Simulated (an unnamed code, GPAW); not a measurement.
# 1,4-phenylene between two Al chains: relaxation, then transmission at several levels, part 3 of 4

Wanted: T(E) of 1,4-phenylene between two Al chains at a relaxed geometry in two programs, beside the unrelaxed structure.

GPAW 26.7.0 and the unnamed code; unnamed-code plane waves; relaxation of the junction with the lead ends held; PAW set soft_1 (the session's first sound run).

So far, transmission at the Fermi level (one spin): step 3 (plane-wave reference (PBE)) 0.119.

### 4. GPAW, dzp

Localised orbitals split the wire into layers that couple to their neighbours alone, which is what the Green's function method needs; double zeta with polarisation is the usual level for numbers.

This step: GPAW LCAO, PAW setups; Landauer transmission from Green's functions with principal layers (ASE), zero bias (GPAW 26.7.0).

run.py reads:

```python
import json
import numpy as np
from ase import Atoms
from ase.transport.calculators import TransportCalculator
from gpaw import GPAW, FermiDirac
from gpaw.lcao.tools import get_lcao_hamiltonian
from scipy.linalg import eigh

# The junction with lead layers at both ends, along the third cell vector
device = Atoms(
    ['Al', 'Al', 'Al', 'Al', 'Al', 'Al', 'Al', 'C', 'H', 'H', 'C', 'C', 'C', 'C', 'H', 'H', 'C', 'Al', 'Al', 'Al', 'Al', 'Al', 'Al', 'Al'],
    positions=[
        [5.39909, 4.50000, 1.20000],
        [5.39909, 4.50000, 3.60000],
        [5.39909, 4.50000, 6.00000],
        [5.39909, 4.50000, 8.40000],
        [5.39909, 4.50000, 10.80000],
        [6.52862, 4.47739, 13.14425],
        [5.23939, 4.49459, 15.45105],
        [5.38586, 4.49081, 17.46032],
        [7.55020, 4.43780, 17.69798],
        [3.22120, 4.54301, 17.69359],
        [6.58475, 4.46213, 18.21073],
        [4.18697, 4.51984, 18.20894],
        [6.58303, 4.46225, 19.61102],
        [4.18534, 4.52091, 19.60843],
        [7.54718, 4.43909, 20.12637],
        [3.21850, 4.54491, 20.12171],
        [5.38262, 4.49217, 20.35906],
        [5.24470, 4.49964, 22.36857],
        [6.53517, 4.46058, 24.67370],
        [5.39909, 4.50000, 27.00965],
        [5.39909, 4.50000, 29.40965],
        [5.39909, 4.50000, 31.80965],
        [5.39909, 4.50000, 34.20965],
        [5.39909, 4.50000, 36.60965]],
    cell=[[10.79818, 0.0, 0.0], [0.0, 9.0, 0.0], [0.0, 0.0, 37.80965]],
    pbc=True)

# One principal layer of the lead: the first 4 atoms of the device
lead = Atoms(
    ['Al', 'Al', 'Al', 'Al'],
    positions=[
        [5.39909, 4.50000, 1.20000],
        [5.39909, 4.50000, 3.60000],
        [5.39909, 4.50000, 6.00000],
        [5.39909, 4.50000, 8.40000]],
    cell=[[10.79818, 0.0, 0.0], [0.0, 9.0, 0.0], [0.0, 0.0, 9.6]],
    pbc=True)

settings = dict(mode='lcao', basis='dzp', xc='PBE', h=0.2,
                occupations=FermiDirac(0.1), maxiter=250,
                mixer=dict(beta=0.1, nmaxold=8, weight=100.0),
                convergence=dict(density=0.0001))
energies = np.arange(-2, 2 + 1e-9, 0.025)
eta = 0.0001
n1, n2 = 1, 1
# k and -k transmit alike, so half of the mesh across the current serves
mesh = [(i, j) for i in range(n1) for j in range(n2) if (i, j) <= (-i % n1, -j % n2)]
weights = np.array([1 if (i, j) == (-i % n1, -j % n2) else 2 for i, j in mesh]) / (n1 * n2)

# [... helper functions left out ...]
fermi_lead = ground_state(lead, (1, 1, 12), 'lead.txt')
fermi_device = ground_state(device, (1, 1, 2), 'device.txt')
# [... loop over the mesh left out, but for ...]
        # Shift the lead onto the potential of the device's first layer
        shift = ((H[:, 0, 0] - H0[:, 0, 0]) / S0[0, 0]).real.mean()
# [...]
kT = 8.617333e-5 * 300
bias = [0.1, 0.2, 0.5, 1.0, 1.5, 2.0]
# [... integrals and printing left out ...]
```

Launch:

```sh
$ OMP_NUM_THREADS=1 OPENBLAS_NUM_THREADS=1 python run.py
```

Numbers of over 12 decimals in the logs are rounded to 6 here.

Output:

```text
basis functions: device 280, principal layer 52
Fermi level: lead -3.3024 eV, device -3.0544 eV; lead shifted by 0.0117 eV
largest coupling past the next layer 1.49e-15 eV, largest misfit of the first layer 0.042 eV
  E-E_F (eV)   T (one spin)  channels
    -2.000    1.5784e-01    1.0000
    -1.975    1.6442e-01    1.0000
    -1.950    1.7154e-01    1.0000
    -1.925    1.7920e-01    1.0000
    -1.900    1.8739e-01    1.0000
    -1.875    1.9605e-01    1.0000
    -1.850    2.0512e-01    1.0000
    -1.825    2.1447e-01    1.0000
    -1.800    2.2394e-01    1.0000
    -1.775    2.3327e-01    1.0000
    -1.750    2.4215e-01    1.0000
    -1.725    2.5015e-01    1.0000
    -1.700    2.5677e-01    1.0000
    -1.675    2.6139e-01    1.0000
    -1.650    2.6333e-01    1.0000
    -1.625    2.6186e-01    1.0000
[...]
1.825    1.0390e+00    3.0000
     1.850    1.0404e+00    3.0000
     1.875    1.0411e+00    3.0000
     1.900    1.0411e+00    3.0000
     1.925    1.0408e+00    3.0000
     1.950    1.0403e+00    3.0000
     1.975    1.0396e+00    3.0000
     2.000    1.0390e+00    3.0000
conductance at 300 K: 0.13831 G0 a cell; thermopower -46.04 uV/K
current from the zero-bias T(E) at 0.1 V: 1.0849 uA
current from the zero-bias T(E) at 0.2 V: 2.2484 uA
current from the zero-bias T(E) at 0.5 V: 6.8667 uA
current from the zero-bias T(E) at 1.0 V: 18.174 uA
current from the zero-bias T(E) at 1.5 V: 28.89 uA
current from the zero-bias T(E) at 2.0 V: 38.47 uA
```

Numbers from this step:

```yaml
conductance: 0.1383 G₀
thermopower: -46.04 μV/K
largest_coupling_past_the_next_principal_layer: 1.49e-15 eV
largest_misfit_of_the_first_principal_layer: 0.04155 eV
shift_that_aligns_the_lead: 0.01173 eV
basis_functions_of_the_junction: 280
basis_functions_of_a_principal_layer: 52
transmission_at_the_fermi_level_one_spin: 0.1338
```

One spin. Transmission, zone mean against energy, zero at the Fermi level:

energy (eV), transmission, zone mean and a bar:
```
   -2.000       0.16 #####
   -1.900       0.19 #####
   -1.800       0.22 ######
   -1.700       0.26 #######
   -1.650       0.26 ########
   -1.600       0.26 #######
   -1.500       0.19 #####
   -1.400       0.07 ##
   -1.300       0.00 
   -1.200       0.00 
   -1.100       0.00 
   -1.000       0.00 
   -0.900       0.00 
   -0.800       0.00 
   -0.700       0.00 
   -0.600       0.00 
   -0.500       0.00 
   -0.400       0.00 
   -0.300       0.01 
   -0.200       0.03 #
   -0.100       0.07 ##
    0.000       0.13 ####
    0.100       0.24 #######
    0.200       0.40 ###########
    0.300       0.55 ################
    0.400       0.62 ##################
    0.425       0.62 ##################
    0.500       0.61 ##################
    0.600       0.56 ################
    0.700       0.52 ###############
    0.800       0.49 ##############
    0.900       0.49 ##############
    1.000       0.51 ###############
    1.100       0.56 ################
    1.200       0.62 ##################
    1.300       0.70 ####################
    1.400       0.79 #######################
    1.500       0.88 #########################
    1.600       0.96 ############################
    1.700       1.01 #############################
    1.800       1.04 ##############################
    1.900       1.04 ##############################
    2.000       1.04 ##############################
```

Crossings of the lead's bands, unfolded to its shortest repeat. Table of open channels, zone mean by energy, zero at the Fermi level:

energy (eV), open channels, zone mean and a bar:
```
   -2.000       1.00 ##########
   -1.900       1.00 ##########
   -1.800       1.00 ##########
   -1.700       1.00 ##########
   -1.600       1.00 ##########
   -1.500       1.00 ##########
   -1.400       1.00 ##########
   -1.300       1.00 ##########
   -1.200       0.00 
   -1.100       0.00 
   -1.000       0.00 
   -0.900       0.00 
   -0.800       0.00 
   -0.700       0.00 
   -0.600       0.00 
   -0.500       0.00 
   -0.400       0.00 
   -0.300       2.00 ####################
   -0.200       2.00 ####################
   -0.100       2.00 ####################
    0.000       2.00 ####################
    0.100       2.00 ####################
    0.200       2.00 ####################
    0.300       2.00 ####################
    0.400       2.00 ####################
    0.500       2.00 ####################
    0.600       2.00 ####################
    0.700       2.00 ####################
    0.800       2.00 ####################
    0.900       2.00 ####################
    1.000       3.00 ##############################
    1.100       3.00 ##############################
    1.200       3.00 ##############################
    1.300       3.00 ##############################
    1.400       3.00 ##############################
    1.500       3.00 ##############################
    1.600       3.00 ##############################
    1.700       3.00 ##############################
    1.800       3.00 ##############################
    1.900       3.00 ##############################
    2.000       3.00 ##############################
```

Not self-consistent under bias; the bias window is split evenly. The current through one cell, from the zero-bias transmission by bias:

```csv
bias (V),"current through one cell, from the zero-bias transmission (μA)"
0.100,1.08
0.200,2.25
0.500,6.87
1.000,18.2
1.500,28.9
2.000,38.5
```

Transmission of the three most open eigenchannels against energy, zero at the Fermi level:

| energy (eV) | channel 1 | channel 2 | channel 3 |
| --- | --- | --- | --- |
| -2.000 | 0.158 | 0 | 0 |
| -1.800 | 0.224 | 0 | 0 |
| -1.600 | 0.256 | 0 | 0 |
| -1.400 | 0.0743 | 0 | 0 |
| -1.200 | 1.9e-10 | 0 | 0 |
| -1.000 | 4.1e-12 | 0 | 0 |
| -0.800 | 1.4e-12 | 0 | 0 |
| -0.600 | 2.0e-11 | 0 | 0 |
| -0.400 | 8.1e-10 | 1.2e-10 | 0 |
| -0.200 | 0.0240 | 0.00127 | 0 |
| 0.000 | 0.133 | 0.00126 | 0 |
| 0.200 | 0.398 | 0.00107 | 0 |
| 0.400 | 0.619 | 0.00114 | 0 |
| 0.600 | 0.563 | 0.00197 | 0 |
| 0.800 | 0.482 | 0.00568 | 0 |
| 1.000 | 0.487 | 0.0279 | 3.9e-5 |
| 1.200 | 0.579 | 0.0390 | 3.0e-4 |
| 1.400 | 0.747 | 0.0425 | 0.00120 |
| 1.600 | 0.920 | 0.0386 | 0.00429 |
| 1.800 | 0.995 | 0.0282 | 0.0133 |
| 2.000 | 0.994 | 0.0276 | 0.0178 |

At the Fermi level T is 0.134 against 0.119 in plane waves. Couplings past the next layer reach 1.5e-15 eV, small enough to drop; the matrix elements of the cell's first layer differ from the bulk lead's by up to 0.042 eV. That layer keeps its own values in the calculation, and only beyond it is the lead taken as perfect. The Fermi levels of lead and junction count from different zeros of potential, one for each periodic cell; with both set to zero, the small remaining shift is what aligns them. By hand: G = 0.1383 × 77.48 μS = 10.7 μS, a resistance of 93.3 kΩ; at 0.1 V a linear junction would pass 1.07 μA, and the integral over the bias window gives 1.08 μA. Mott's formula, S = -(π²/3)(k_B²T/e) d ln T/dE, has the prefactor 7.33 μV/K·eV at 300 K; T = 0.1141 at -0.025 eV and 0.1562 at 0.025 eV give a slope of 6.27 per eV and S = -46.0 μV/K, beside -46.0 μV/K from the thermal integral, which interpolates the same grid.

### 5. GPAW, szp: basis = "szp(dzp)"

One radial function a shell plus polarisation makes the matrices smaller; the question is what that costs.

run.py, as its differences from that of step 4:

```diff
@@ -50,3 +50,3 @@
 
-settings = dict(mode='lcao', basis='dzp', xc='PBE', h=0.2,
+settings = dict(mode='lcao', basis='szp(dzp)', xc='PBE', h=0.2,
                 occupations=FermiDirac(0.1), maxiter=250,
```

Output:

```text
basis functions: device 196, principal layer 36
Fermi level: lead -3.7774 eV, device -3.5069 eV; lead shifted by 0.0198 eV
largest coupling past the next layer 1.16e-15 eV, largest misfit of the first layer 0.049 eV
  E-E_F (eV)   T (one spin)  channels
    -2.000    6.1602e-02    1.0000
    -1.975    6.2528e-02    1.0000
    -1.950    6.3224e-02    1.0000
[...]
1.975    8.2771e-01    3.0000
     2.000    8.4801e-01    3.0000
conductance at 300 K: 0.13277 G0 a cell; thermopower -49.5 uV/K
current from the zero-bias T(E) at 0.1 V: 1.0442 uA
current from the zero-bias T(E) at 0.2 V: 2.1823 uA
current from the zero-bias T(E) at 0.5 V: 7.0593 uA
current from the zero-bias T(E) at 1.0 V: 20.162 uA
current from the zero-bias T(E) at 1.5 V: 33.229 uA
current from the zero-bias T(E) at 2.0 V: 46.142 uA
```

This step gave:

```
conductance                                    : 0.1328 G₀
thermopower                                    : -49.50 μV/K
largest coupling past the next principal layer : 1.16e-15 eV
largest misfit of the first principal layer    : 0.04936 eV
shift that aligns the lead                     : 0.01983 eV
basis functions of the junction                : 196
basis functions of a principal layer           : 36
transmission at the Fermi level (one spin)     : 0.1276
```

One spin. The transmission, zone mean by energy, zero at the Fermi level:

energy (eV), transmission, zone mean and a bar:
```
   -2.000       0.06 ##
   -1.800       0.06 ##
   -1.600       0.02 #
   -1.400       0.00 
   -1.200       0.00 
   -1.000       0.00 
   -0.800       0.00 
   -0.600       0.00 
   -0.400       0.00 
   -0.200       0.02 #
    0.000       0.13 ####
    0.200       0.43 ############
    0.400       0.72 #####################
    0.450       0.73 #####################
    0.600       0.68 ####################
    0.800       0.64 ##################
    1.000       0.72 #####################
    1.200       0.88 #########################
    1.400       1.03 #############################
    1.500       1.04 ##############################
    1.600       1.02 #############################
    1.800       0.95 ###########################
    2.000       0.85 ########################
```

The conductance, 0.133 G₀, lies 4.0 % below that of the dzp run.

### 6. GPAW, sz: basis = "sz(dzp)"

The minimal basis is the cheapest rung: no second zeta and no polarisation.

run.py, as its differences from that of step 5:

```diff
@@ -50,3 +50,3 @@
 
-settings = dict(mode='lcao', basis='szp(dzp)', xc='PBE', h=0.2,
+settings = dict(mode='lcao', basis='sz(dzp)', xc='PBE', h=0.2,
                 occupations=FermiDirac(0.1), maxiter=250,
```

Output:

```text
basis functions: device 84, principal layer 16
Fermi level: lead -4.0340 eV, device -3.7033 eV; lead shifted by 0.0272 eV
largest coupling past the next layer 1.19e-15 eV, largest misfit of the first layer 0.061 eV
  E-E_F (eV)   T (one spin)  channels
    -2.000    8.5132e-02    1.0000
    -1.975    8.8250e-02    1.0000
    -1.950    9.0675e-02    1.0000
[...]
1.975    9.7880e-01    3.0000
     2.000    9.7991e-01    3.0000
conductance at 300 K: 0.16096 G0 a cell; thermopower -44.37 uV/K
current from the zero-bias T(E) at 0.1 V: 1.2615 uA
current from the zero-bias T(E) at 0.2 V: 2.6102 uA
current from the zero-bias T(E) at 0.5 V: 8.0371 uA
current from the zero-bias T(E) at 1.0 V: 22.227 uA
current from the zero-bias T(E) at 1.5 V: 36.741 uA
current from the zero-bias T(E) at 2.0 V: 50.239 uA
```

Numbers from this step:

| Property | Result |
| --- | --- |
| conductance | 0.1610 G₀ |
| thermopower | -44.37 μV/K |
| largest coupling past the next principal layer | 1.19e-15 eV |
| largest misfit of the first principal layer | 0.06105 eV |
| shift that aligns the lead | 0.02725 eV |
| basis functions of the junction | 84 |
| basis functions of a principal layer | 16 |
| transmission at the Fermi level (one spin) | 0.1562 |

The conductance, 0.161 G₀, lies 16 % above that of the dzp run.

### 7. LDA in the dzp basis: xc = "LDA"

Back in the dzp basis, the functional changes from PBE to LDA, to set the spread between functionals beside that between bases.

run.py, as its differences from that of step 6:

```diff
@@ -50,3 +50,3 @@
 
-settings = dict(mode='lcao', basis='sz(dzp)', xc='PBE', h=0.2,
+settings = dict(mode='lcao', basis='dzp', xc='LDA', h=0.2,
                 occupations=FermiDirac(0.1), maxiter=250,
```

Output:

```text
basis functions: device 280, principal layer 52
Fermi level: lead -3.4324 eV, device -3.1926 eV; lead shifted by 0.0139 eV
largest coupling past the next layer 1.42e-15 eV, largest misfit of the first layer 0.042 eV
  E-E_F (eV)   T (one spin)  channels
    -2.000    1.5059e-01    1.0000
    -1.975    1.5717e-01    1.0000
    -1.950    1.6435e-01    1.0000
[...]
1.975    1.0358e+00    3.0000
     2.000    1.0352e+00    3.0000
conductance at 300 K: 0.16434 G0 a cell; thermopower -45.09 uV/K
current from the zero-bias T(E) at 0.1 V: 1.2868 uA
current from the zero-bias T(E) at 0.2 V: 2.6538 uA
current from the zero-bias T(E) at 0.5 V: 7.879 uA
current from the zero-bias T(E) at 1.0 V: 19.985 uA
current from the zero-bias T(E) at 1.5 V: 31.432 uA
current from the zero-bias T(E) at 2.0 V: 42.03 uA
```

This step gave:

| Quantity | Value |
| --- | --- |
| conductance | 0.1643 G₀ |
| thermopower | -45.09 μV/K |
| largest coupling past the next principal layer | 1.42e-15 eV |
| largest misfit of the first principal layer | 0.04249 eV |
| shift that aligns the lead | 0.01391 eV |
| basis functions of the junction | 280 |
| basis functions of a principal layer | 52 |
| transmission at the Fermi level (one spin) | 0.1598 |

The conductance, 0.164 G₀, lies 19 % above that of the dzp run.

### 8. Without the relaxation: geometry = "as built"

The dzp basis with PBE on the structure as first built shows what the relaxation was worth.

run.py, as its differences from that of step 7:

```diff
@@ -17,16 +17,16 @@
         [5.39909, 4.50000, 10.80000],
-        [6.52862, 4.47739, 13.14425],
-        [5.23939, 4.49459, 15.45105],
-        [5.38586, 4.49081, 17.46032],
-        [7.55020, 4.43780, 17.69798],
-        [3.22120, 4.54301, 17.69359],
-        [6.58475, 4.46213, 18.21073],
-        [4.18697, 4.51984, 18.20894],
-        [6.58303, 4.46225, 19.61102],
-        [4.18534, 4.52091, 19.60843],
-        [7.54718, 4.43909, 20.12637],
-        [3.21850, 4.54491, 20.12171],
-        [5.38262, 4.49217, 20.35906],
-        [5.24470, 4.49964, 22.36857],
-        [6.53517, 4.46058, 24.67370],
+        [5.39909, 4.50000, 13.20000],
+        [5.39909, 4.50000, 15.60000],
+        [5.39909, 4.50000, 17.51000],
+        [7.54818, 4.50000, 17.66405],
+        [3.25000, 4.50000, 17.66405],
+        [6.60705, 4.50000, 18.20741],
+        [4.19114, 4.50000, 18.20741],
+        [6.60705, 4.50000, 19.60224],
+        [4.19114, 4.50000, 19.60224],
+        [7.54818, 4.50000, 20.14560],
+        [3.25000, 4.50000, 20.14560],
+        [5.39909, 4.50000, 20.29965],
+        [5.39909, 4.50000, 22.20965],
+        [5.39909, 4.50000, 24.60965],
         [5.39909, 4.50000, 27.00965],
@@ -50,3 +50,3 @@
 
-settings = dict(mode='lcao', basis='dzp', xc='LDA', h=0.2,
+settings = dict(mode='lcao', basis='dzp', xc='PBE', h=0.2,
                 occupations=FermiDirac(0.1), maxiter=250,
```

Output:

```text
basis functions: device 280, principal layer 52
Fermi level: lead -3.3024 eV, device -3.0623 eV; lead shifted by -0.0055 eV
largest coupling past the next layer 1.29e-15 eV, largest misfit of the first layer 0.035 eV
  E-E_F (eV)   T (one spin)  channels
    -2.000    2.3286e-02    1.0000
    -1.975    2.1397e-02    1.0000
    -1.950    1.9631e-02    1.0000
[...]
1.975    1.0530e+00    3.0000
     2.000    1.0503e+00    3.0000
conductance at 300 K: 0.61204 G0 a cell; thermopower -1.632 uV/K
current from the zero-bias T(E) at 0.1 V: 4.7193 uA
current from the zero-bias T(E) at 0.2 V: 9.3068 uA
current from the zero-bias T(E) at 0.5 V: 21.422 uA
current from the zero-bias T(E) at 1.0 V: 34.267 uA
current from the zero-bias T(E) at 1.5 V: 44.132 uA
current from the zero-bias T(E) at 2.0 V: 55.946 uA
```

Numbers from this step:

```yaml
conductance: 0.6120 G₀
thermopower: -1.632 μV/K
largest_coupling_past_the_next_principal_layer: 1.29e-15 eV
largest_misfit_of_the_first_principal_layer: 0.03529 eV
shift_that_aligns_the_lead: -0.005465 eV
transmission_at_the_fermi_level_one_spin: 0.6205
```

The conductance, 0.612 G₀, lies 343 % above that of the dzp run.

### 9. All levels side by side

Times are wall times on the hardware named with each run. The series side by side:

```
no.      run  conductance (G₀)     time  memory (GiB)
  1   pw PBE            0.1230  1.9 min           3.2
  2      dzp            0.1383        -             -
  3      szp            0.1328        -             -
  4       sz            0.1610        -             -
  5  dzp LDA            0.1643        -             -
  6  asbuilt            0.6120        -             -
```

[end of part 3 of 4]

[Logs are printed without paths, hosts, clocks, repeated set-up lines and the standing remarks that a program may print on its own settings, such as how far it seeks lower states.]

[Hosts, paths, dates, database ids (printed as entryN), source tags and the programs' standing remarks are cut or masked in the printed files.]
